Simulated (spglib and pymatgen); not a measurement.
## CsPH2O4: one structure

An unreduced description of a crystal follows.

```
CsPH2O4
1.0
    4.87504     0.00000     0.00000
    0.38305    -6.26147    15.04975
    9.36703     0.00000   -15.04975
Cs H O P
4 8 16 4
Direct
  0.97691   0.09854   0.77722
  0.46771   0.10314   0.28182
  0.21131   0.60314   0.51702
  0.72051   0.59854   0.01242
  0.86391   0.86584   0.89962
  0.19041   0.10694   0.97592
  0.42391   0.33584   0.86962
  0.47341   0.60694   0.83052
  0.76431   0.36584   0.42462
  0.32431   0.83584   0.39462
  0.99781   0.59474   0.31832
  0.71481   0.09474   0.46372
  0.72571   0.29994   0.78092
  0.19511   0.60714   0.81642
  0.20171   0.30584   0.29132
  0.16611   0.79994   0.41152
  0.66651   0.80584   0.91292
  0.64531   0.60354   0.84512
  0.02211   0.90174   0.88272
  0.99311   0.09454   0.47782
  0.15611   0.59814   0.33972
  0.98651   0.39584   0.00292
  0.46791   0.10714   0.99042
  0.52171   0.89584   0.38132
  0.72031   0.59454   0.30382
  0.03211   0.10354   0.95452
  0.46251   0.40174   0.51332
  0.54291   0.09814   0.44912
  0.64721   0.11314   0.04042
  0.54101   0.58854   0.25382
  0.99181   0.61314   0.77842
  0.19641   0.08854   0.51582
```

Q: Determine the space group and list the independent atoms.

A: Monoclinic, point group 2/m, Pearson symbol mP32; the primitive cell holds 32 atoms. Sites, in one of the equivalent choices of origin:

Space group P2₁/c (No. 14); a = 4.875 Å, b = 6.261 Å, c = 15.706 Å, α = γ = 90.00°, β = 106.62°

```csv
atom,site,symmetry,x,y,z
Cs,4e,1,0.2394,0.2477,0.3824
H,4e,1,0.8188,0.2439,0.0727
H,4e,1,0.4627,0.4850,0.2375
P,4e,1,0.2913,0.2377,0.1310
O,4e,1,0.5266,0.2437,0.0870
O,4e,1,0.0019,0.2473,0.0547
O,4e,1,0.2932,0.0450,0.1892
O,4e,1,0.2855,0.4491,0.1847
```

Structure: Materials Project mp-1197651, relaxed with DFT. By spglib and pymatgen, symprec 0.01 Å.
